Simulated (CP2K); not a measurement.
CP2K 2026.2, DFT, PBE, Gaussian and plane waves, DZVP-MOLOPT bases, GTH-PBE potentials: LiPt, atoms displaced (from the phase in space group 187, mp-11807), 2 atoms. Basis and mesh were picked for this test and aren't claimed converged.

```
Item                                                                           Value
--------------------------------  --------------------------------------------------
cell                                                2.75, 2.75, 4.17 Å; 90, 90, 120°
distance to the nearest atom                                          2.58 to 2.58 Å
task                                                                             scf
basis                             Li=DZVP-MOLOPT-SR-GTH-q3 Pt=DZVP-MOLOPT-SR-GTH-q18
GLOBAL/RUN_TYPE                                                         ENERGY_FORCE
GLOBAL/PRINT_LEVEL                                                               LOW
QS/METHOD                                                                        GPW
QS/EPS_DEFAULT                                                                 1e-12
MGRID/CUTOFF                                                                  400 Ry
MGRID/REL_CUTOFF                                                               50 Ry
SCF/SCF_GUESS                                                                 ATOMIC
SCF/EPS_SCF                                                                    1e-06
SCF/MAX_SCF                                                                      150
SCF/DIAGONALIZATION/ALGORITHM                                               STANDARD
SCF/ADDED_MOS                                                                      6
SCF/SMEAR/METHOD                                                         FERMI_DIRAC
SCF/SMEAR/ELECTRONIC_TEMPERATURE                                            [K] 1000
KPOINTS/SCHEME                                                MONKHORST-PACK 12 12 8
KPOINTS/GAMMA_CENTERED                                                             T
GLOBAL/PREFERRED_DIAG_LIBRARY                                         ELPA (default)
MGRID/NGRIDS                                                             4 (default)
basis functions                                                                   32
```

One run each.

All on 2 ranks. Base settings, kept where nothing else is said: SCF/MIXING/METHOD = BROYDEN_MIXING, SCF/MIXING/ALPHA = 0.15, SCF/MIXING/NBUFFER = 8, SCF/MIXING/BETA = 0.5 (default), SCF/MIXING/NMIXING = 2 (default), SCF/MIXING/NSKIP = 0 (default). The settings tried:
- SCF/MIXING/ALPHA = 0.6
- SCF/MIXING/NSKIP = 2
- SCF/MIXING/ALPHA = 0.2
- SCF/MIXING/ALPHA = 0.1
- SCF/MIXING/NBUFFER = 2
- SCF/MIXING/BETA = 1.5
- SCF/MIXING/METHOD = KERKER_MIXING
- SCF/MIXING/ALPHA = 0.8
- SCF/MIXING/BETA = 0.25
- SCF/MIXING/NBUFFER = 14
- SCF/MIXING/NMIXING = 1
- SCF/MIXING/BETA = 1
- SCF/MIXING/NBUFFER = 4
- SCF/MIXING/NBUFFER = 20
- the base settings

Task: Predict which of these converge in the fewest SCF steps.

Result: Fewest SCF steps: SCF/MIXING/ALPHA = 0.8 (10); SCF/MIXING/ALPHA = 0.6 (10). Most among those that reach the base run's result: SCF/MIXING/METHOD = KERKER_MIXING (56). All converged.

```csv
setting,SCF steps,end
SCF/MIXING/ALPHA = 0.8,10,converged
SCF/MIXING/ALPHA = 0.6,10,converged
the base settings,14,converged
SCF/MIXING/BETA = 0.25,14,converged
SCF/MIXING/NBUFFER = 20,14,converged
SCF/MIXING/NMIXING = 1,14,converged
SCF/MIXING/ALPHA = 0.2,14,converged
SCF/MIXING/NBUFFER = 14,14,converged
SCF/MIXING/BETA = 1,15,converged
SCF/MIXING/ALPHA = 0.1,15,converged
SCF/MIXING/NBUFFER = 4,15,converged
SCF/MIXING/NSKIP = 2,16,converged
SCF/MIXING/BETA = 1.5,17,converged
SCF/MIXING/NBUFFER = 2,18,converged
SCF/MIXING/METHOD = KERKER_MIXING,56,converged
```
